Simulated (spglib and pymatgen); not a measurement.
```
RbSn
1.0
   -5.91838     5.91838     9.68173
    5.91838    -5.91838     9.68173
    5.91838     5.91838    -9.68173
Rb Sn
16 16
Cartesian
  4.27970   2.95919  -2.42043
  2.95919   4.27970  12.10216
  1.63868   2.95919   7.26130
  2.95919   1.63868   2.42043
  1.63868   8.87757  -2.42043
  2.95919   7.55706   2.42043
  4.27970  -2.95919   7.26130
  2.95919  -1.63868  12.10216
  4.47560   4.47560   4.84086
  1.44278   4.47560   0.00000
  1.44278   1.44278  14.52259
  4.47560   1.44278   9.68173
  7.36116   1.44278   0.00000
  4.47560   7.36116  -4.84086
 -1.44278   4.47560   9.68173
  7.36116   4.47560  -4.84086
  0.74205  10.55354   1.04679
  1.28322   6.66043   5.88765
  5.17633  -4.63516  10.72852
 -1.28322   5.17633   5.88765
  6.66043   1.28322   3.79408
  1.28322  -0.74205   8.63494
  5.17633  -1.28322   3.79408
  4.63516   6.66043  -1.04679
 -0.74205   7.20160   3.79408
  4.63516   5.17633   8.63494
  0.74205   4.63516   3.79408
  1.28322   0.74205  -1.04679
  5.17633   4.63516   1.04679
  4.63516   0.74205   5.88765
  0.74205   1.28322  10.72852
  7.20160  -0.74205   5.88765
```

What is the symmetry of this crystal? Give space group, standard cell and sites.

Tetragonal, point group 4/mmm, Pearson symbol tI64; the primitive cell holds 32 atoms. Sites, in one of the equivalent choices of origin:

Space group I4₁/acd, origin choice 1 (No. 142); a = b = 11.8368 Å, c = 19.3635 Å, α = β = γ = 90.00°

```
atom  site  symmetry       x       y       z
----  ----  --------  ------  ------  ------
Rb     16e       .2.  0.2500  0.1384  0.1250
Rb     16f       ..2  0.1219  0.1219  0.7500
Sn     32g         1  0.0627  0.3916  0.1959
```

Structure: Materials Project mp-11054, relaxed with DFT. By spglib and pymatgen, symprec 0.01 Å.
